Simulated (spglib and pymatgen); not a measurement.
An unreduced description of a crystal follows.

```cif
data_Ba2Cu3LuO7
_chemical_formula_sum 'Ba2 Cu3 Lu1 O7'
_space_group_name_H-M_alt 'P 1'
_space_group_IT_number 1
_cell_length_a 12.40436
_cell_length_b 5.45729
_cell_length_c 11.80187
_cell_angle_alpha 90.000
_cell_angle_beta 17.931
_cell_angle_gamma 77.559
loop_
_space_group_symop_operation_xyz
  'x, y, z'
loop_
_atom_site_label
_atom_site_type_symbol
_atom_site_fract_x
_atom_site_fract_y
_atom_site_fract_z
_atom_site_occupancy
Ba1 Ba 0.25314 0.03662 0.49629 1
Ba2 Ba 0.25314 0.03662 0.13201 1
Cu1 Cu 0.25314 0.53662 0.67235 1
Cu2 Cu 0.25314 0.53662 0.31415 1
Cu3 Cu 0.25314 0.53662 0.95595 1
Lu1 Lu 0.25314 0.03662 0.81415 1
O1 O 0.75314 0.03662 0.43053 1
O2 O 0.75314 0.03662 0.81415 1
O3 O 0.75314 0.53662 0.42996 1
O4 O 0.25314 0.53662 0.47413 1
O5 O 0.25314 0.53662 0.15417 1
O6 O 0.75314 0.53662 0.19834 1
O7 O 0.75314 0.03662 0.19777 1
```

### Question
What is the symmetry of this crystal? Give space group, standard cell and sites.

### Answer
Orthorhombic, point group mmm, Pearson symbol oP13; the primitive cell holds 13 atoms. Sites, in one of the equivalent choices of origin:

Space group Pmmm (No. 47); a = 3.819 Å, b = 3.898 Å, c = 11.802 Å, α = 90.00°, β = 90.00°, γ = 90.00°

| atom | site | symmetry | x | y | z |
|---|---|---|---|---|---|
| Ba | 2t | mm2 | 0.5000 | 0.5000 | 0.1821 |
| Lu | 1h | mmm | 0.5000 | 0.5000 | 0.5000 |
| Cu | 2q | mm2 | 0.0000 | 0.0000 | 0.3582 |
| Cu | 1a | mmm | 0.0000 | 0.0000 | 0.0000 |
| O | 1e | mmm | 0.0000 | 0.5000 | 0.0000 |
| O | 2r | mm2 | 0.0000 | 0.5000 | 0.3836 |
| O | 2s | mm2 | 0.5000 | 0.0000 | 0.3842 |
| O | 2q | mm2 | 0.0000 | 0.0000 | 0.1600 |

The structure is the DFT-relaxed one (GGA, GGA+U or r2SCAN) of Materials Project entry mp-20324. (spglib and pymatgen; tolerance 0.01 Å.)
